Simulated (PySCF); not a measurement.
Gas-phase reaction: 3 HCN + 6 C2H6 → 2 C3H6 (cyclic) + 3 (CH3)3N

Computed with PySCF (xtb for GFN2) and rigid-rotor harmonic-oscillator thermochemistry at 1 bar. † marks an energy on the PBE0/def2-TZVP geometry and frequencies; other levels use their own. All species are closed-shell singlets.

GFN2-xTB gives ΔH°(298 K) = -339 kJ.

Problem. What do PBE0/def2-SVP†, PBE/def2-TZVP†, HF/def2-TZVP† give?

Solution. PBE0/def2-SVP†: -21 kJ; PBE/def2-TZVP†: 89 kJ; HF/def2-TZVP†: 266 kJ. For scale, ΔH°(298 K) is -339 kJ at this level, 109 kJ at ωB97M-V/def2-TZVP†, and runs from -339 to 269 kJ over the 19 levels computed († marks an energy on the PBE0/def2-TZVP geometry).
